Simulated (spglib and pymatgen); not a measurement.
```cif
data_Ho4O16Sb4
_chemical_formula_sum 'Ho4 Sb4 O16'
_space_group_name_H-M_alt 'P-1'
_space_group_IT_number 2
_space_group_name_Hall '-P 1'
_cell_length_a 5.32094
_cell_length_b 7.45357
_cell_length_c 7.56686
_cell_angle_alpha 81.159
_cell_angle_beta 88.066
_cell_angle_gamma 89.658
loop_
_space_group_symop_operation_xyz
  'x, y, z'
  '-x, -y, -z'
loop_
_atom_site_label
_atom_site_type_symbol
_atom_site_symmetry_multiplicity
_atom_site_Wyckoff_symbol
_atom_site_fract_x
_atom_site_fract_y
_atom_site_fract_z
_atom_site_occupancy
Ho1 Ho 2 i 0.73550 0.61300 0.13300 1
Ho2 Ho 2 i 0.78600 0.10860 0.15640 1
Sb1 Sb 2 i 0.23860 0.80520 0.33600 1
Sb2 Sb 2 i 0.27560 0.30800 0.33610 1
O1 O 2 i 0.08790 0.30950 0.56510 1
O2 O 2 i 0.39070 0.56040 0.32750 1
O3 O 2 i 0.12810 0.06140 0.33100 1
O4 O 2 i 0.59850 0.19480 0.43210 1
O5 O 2 i 0.03940 0.82590 0.11390 1
O6 O 2 i 0.49120 0.32350 0.11150 1
O7 O 2 i 0.46870 0.12100 0.81500 1
O8 O 2 i 0.00780 0.38270 0.16960 1
```

List the strongest reflections for Cu Kα1 radiation (λ = 1.54056 Å).

Simulated powder pattern, Cu Kα1, λ = 1.54056 Å (kinematic, ideal powder, no thermal factors, no anomalous dispersion; the 30 strongest lines at most, above 1 %, up to 2θ = 90°):

```
2θ (°)  d (Å)  I/Imax (%)                hkl
------  -----  ----------  -----------------
11.83   7.473          12              (001)
23.79   3.736          25              (002)
24.15   3.683          12              (020)
28.60   3.119          19           (0 -2 1)
28.72   3.106         100              (102)
29.47   3.029          82              (120)
29.49   3.026          73           (1 -2 0)
29.65   3.011          95           (-1 0 2)
30.16   2.961          24              (121)
30.63   2.916          32           (-1 2 1)
31.35   2.851          31              (022)
33.68   2.659          52              (200)
35.30   2.540          11              (122)
36.77   2.442          31           (0 -2 2)
40.45   2.228          15     (023)+(1 -3 0)
44.44   2.037          11           (2 -2 1)
46.03   1.970          17              (222)
47.31   1.920          15           (-2 2 2)
48.70   1.868          19              (004)
49.06   1.855          26              (041)
50.14   1.818          21           (2 -2 2)
51.25   1.781          11              (104)
51.29   1.780          35     (2 2 -2)+(024)
54.48   1.683          11           (-2 2 3)
55.80   1.646          14           (1 -4 1)
56.05   1.639          12           (1 4 -1)
56.68   1.623          12              (302)
57.65   1.598          11              (320)
58.30   1.581          15  (-3 0 2)+(2 -2 3)
60.65   1.526          11           (-1 4 3)
```

The structure is the DFT-relaxed one (GGA, GGA+U or r2SCAN) of Materials Project entry mp-1212288. By spglib and pymatgen, symprec 0.01 Å.
